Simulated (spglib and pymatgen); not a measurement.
**Hf$_{5}$Sn$_{3}$ in P6₃/mcm**

Space group P6₃/mcm (No. 193); a = 8.3946 Å, b = 8.3946 Å, c = 5.7059 Å, α = 90.00°, β = 90.00°, γ = 120.00°

```
atom  site  symmetry       x       y       z
----  ----  --------  ------  ------  ------
Hf      4d       3.2  0.3333  0.6667  0.0000
Hf      6g       m2m  0.2459  0.2459  0.7500
Sn      6g       m2m  0.3926  0.3926  0.2500
```

### Question
Generate every atomic position in the conventional cell.

### Answer
16 atoms, in fractional coordinates:

```json
[
 {"atom": "Hf", "x": "0.3333", "y": "0.6667", "z": "0.0000"},
 {"atom": "Hf", "x": "0.3333", "y": "0.6667", "z": "0.5000"},
 {"atom": "Hf", "x": "0.6667", "y": "0.3333", "z": "0.0000"},
 {"atom": "Hf", "x": "0.6667", "y": "0.3333", "z": "0.5000"},
 {"atom": "Hf", "x": "0.0000", "y": "0.2459", "z": "0.2500"},
 {"atom": "Hf", "x": "0.0000", "y": "0.7541", "z": "0.7500"},
 {"atom": "Hf", "x": "0.2459", "y": "0.0000", "z": "0.2500"},
 {"atom": "Hf", "x": "0.2459", "y": "0.2459", "z": "0.7500"},
 {"atom": "Hf", "x": "0.7541", "y": "0.0000", "z": "0.7500"},
 {"atom": "Hf", "x": "0.7541", "y": "0.7541", "z": "0.2500"},
 {"atom": "Sn", "x": "0.0000", "y": "0.3926", "z": "0.7500"},
 {"atom": "Sn", "x": "0.0000", "y": "0.6074", "z": "0.2500"},
 {"atom": "Sn", "x": "0.3926", "y": "0.0000", "z": "0.7500"},
 {"atom": "Sn", "x": "0.3926", "y": "0.3926", "z": "0.2500"},
 {"atom": "Sn", "x": "0.6074", "y": "0.0000", "z": "0.2500"},
 {"atom": "Sn", "x": "0.6074", "y": "0.6074", "z": "0.7500"}
]
```

Structure: Materials Project mp-21104, relaxed with DFT. By spglib and pymatgen, symprec 0.01 Å.
